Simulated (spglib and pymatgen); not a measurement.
# PmNi3: one structure

```
PmNi3
1.0
    5.79326     0.00000     0.00000
   -2.89663     5.01711     0.00000
    0.00000     0.00000     4.19356
Pm Ni
2 6
Cartesian
  0.00000   3.34474   3.14517
  2.89663   1.67237   1.04839
  0.00000   1.38978   1.04839
  2.89663   3.62733   3.14517
  4.58967   0.69489   3.14517
 -1.69304   4.32222   1.04839
  1.69304   4.32222   1.04839
  1.20359   0.69489   3.14517
```

Problem. Compute the reciprocal basis b1, b2, b3 (a_i·b_j = 2π δ_ij).

Solution. rows in 1/Å:
```
1.0846  0.6262  0.0000
0.0000  1.2524  0.0000
0.0000  0.0000  1.4983
```

Zone volume 2.035 Å⁻³.

Problem. How many irreducible k-points remain of a Γ-centred 5×5×5 mesh, with time reversal?

Solution. 15 of 125.

Structure: Materials Project mp-863718, relaxed with DFT. Worked out with spglib and pymatgen to 0.01 Å.
